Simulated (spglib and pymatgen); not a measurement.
LiFeHSO5 in P2₁/c

Space group P2₁/c (No. 14); a = 9.512 Å, b = 5.462 Å, c = 7.349 Å, α = γ = 90.00°, β = 109.35°

| atom | site | symmetry | x | y | z |
|---|---|---|---|---|---|
| Li | 4e | 1 | 0.0810 | 0.4258 | 0.3193 |
| Fe | 4e | 1 | 0.4448 | 0.2629 | 0.3719 |
| H | 4e | 1 | 0.3273 | 0.0035 | 0.0925 |
| S | 4e | 1 | 0.2090 | 0.5677 | 0.0104 |
| O | 4e | 1 | 0.4270 | 0.0757 | 0.1258 |
| O | 4e | 1 | 0.6498 | 0.4353 | 0.0370 |
| O | 4e | 1 | 0.2381 | 0.4511 | 0.2012 |
| O | 4e | 1 | 0.1593 | 0.8211 | 0.0148 |
| O | 4e | 1 | 0.0942 | 0.0733 | 0.3641 |

Problem. How many optical modes are there at Γ, of which symmetry, and which show in IR and Raman spectra?

Solution. Point group 2/m, 36 atoms in the primitive cell, 108 modes. Γ = 27Ag + 27Bg + 27Au + 27Bu. Acoustic: Au + 2Bu. IR active: 26Au + 25Bu. Raman active: 27Ag + 27Bg. Silent: none. (Labels as in phonopy's character tables, standard setting.)

Coordinates from mp-943462 of the Materials Project (computed, not measured). (spglib and pymatgen; tolerance 0.01 Å.)
